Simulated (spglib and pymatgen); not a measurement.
Space group Pa-3 (No. 205); a = 7.539 Å, b = 7.539 Å, c = 7.539 Å, α = 90.00°, β = 90.00°, γ = 90.00°

| atom | site | symmetry | x | y | z |
|---|---|---|---|---|---|
| Mg | 4b | .-3. | 0.5000 | 0.5000 | 0.5000 |
| N | 8c | .3. | 0.1773 | 0.1773 | 0.1773 |
| O | 24d | 1 | 0.0603 | 0.2954 | 0.1766 |

**Question.** Can this crystal be polar, piezoelectric or chiral, and how many independent tensor components has it?

**Answer.** 
```
Item                                                                                    Value
------------------------  -------------------------------------------------------------------
Point group                                                                               m-3
Centre of inversion                                                                       yes
Chiral (Sohncke) group                                                                     no
Spontaneous polarisation                                                            forbidden
Dielectric tensor                                       1 independent; non-zero ε11, ε22, ε33
Piezoelectric tensor                                                                 all zero
Elastic tensor            3 independent; non-zero C11, C12, C13, C22, C23, C33, C44, C55, C66
```

(Cartesian frame: a along x, b in the xy plane; Voigt indices.)

Structure: Materials Project mp-771046, relaxed with DFT. Analysis: spglib and pymatgen, 0.01 Å.
